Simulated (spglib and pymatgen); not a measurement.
Simulated powder pattern, Fe Kα, λ = 1.93735 Å (kinematic, ideal powder, no thermal factors, no anomalous dispersion; the 14 strongest lines at most, above 1 %, up to 2θ = 90°):

| 2θ (°) | I/Imax (%) |
|---|---|
| 41.23 | 26 |
| 44.82 | 13 |
| 46.10 | 100 |
| 48.28 | 76 |
| 48.36 | 19 |
| 54.70 | 19 |
| 60.64 | 7.7 |
| 66.32 | 10 |
| 68.97 | 16 |
| 85.41 | 7.4 |
| 86.78 | 7.6 |
| 87.01 | 13 |
| 87.07 | 11 |
| 89.58 | 8.2 |

Problem. Which structure gives this pattern?
A) GePt2, P-62m (No. 189), a = b = 6.7440 Å, c = 3.5410 Å, α = β = 90.00°, γ = 120.00°
B) Ho3Pt4, R-3, hexagonal axes (No. 148), a = b = 13.0904 Å, c = 5.6848 Å, α = β = 90.00°, γ = 120.00°
C) Ho3Pt, Pnma (No. 62), a = 6.9899 Å, b = 9.5724 Å, c = 6.4309 Å, α = β = γ = 90.00°
D) Ge2Pt, Pnnm (No. 58), a = 5.7411 Å, b = 6.2216 Å, c = 2.9888 Å, α = β = γ = 90.00°

Solution. B, Ho3Pt4, R-3, hexagonal axes (No. 148), a = b = 13.0904 Å, c = 5.6848 Å, α = β = 90.00°, γ = 120.00°

Other candidates: Ho3Pt, DFT-relaxed, Materials Project mp-1188476; GePt2, DFT-relaxed, Materials Project mp-20061; Ge2Pt, DFT-relaxed, Materials Project mp-1543.

Structure: Materials Project mp-1103863, relaxed with DFT. (spglib and pymatgen; tolerance 0.01 Å.)
